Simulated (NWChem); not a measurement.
```tsv
	SMILES	formula	geometry optimised at
A	[SiH](O)(CF)O	CH5FO2Si	PBE0/def2-SVP
B	CC#CB(O)F	C3H4BFO	B3LYP/6-31G* (spherical d)
C	C=C1OCB1F	C3H4BFO	B3LYP/6-31G* (spherical d)
D	FB1CC(=O)C1	C3H4BFO	B3LYP/6-31G* (spherical d)
```

Question: Rank by dipole moment, lowest first, as NWChem gives it at PBE0/def2-TZVP. Flexible species stand in one conformer each, which need not be the lowest.

Answer: C (0.58 D), B (1.07 D), A (1.71 D), D (1.98 D)
